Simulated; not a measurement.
Breaking a bond: O2 (anion, charge -1), doublet.

Method: FIC MRCISD+Q on CASSCF(13,8)/aug-cc-pVTZ, frozen core run with an electronic-structure code.

Question: Relative to R = 1.37 Å, what are the energies at R = 1.14, 1.27, 1.54, 2.41 Å?

Answer: 1.403 eV at 1.14 Å, 0.168 eV at 1.27 Å, 0.390 eV at 1.54 Å, 3.445 eV at 2.41 Å.

Where the anion isn't bound against loss of the electron, the finite basis alone holds it.
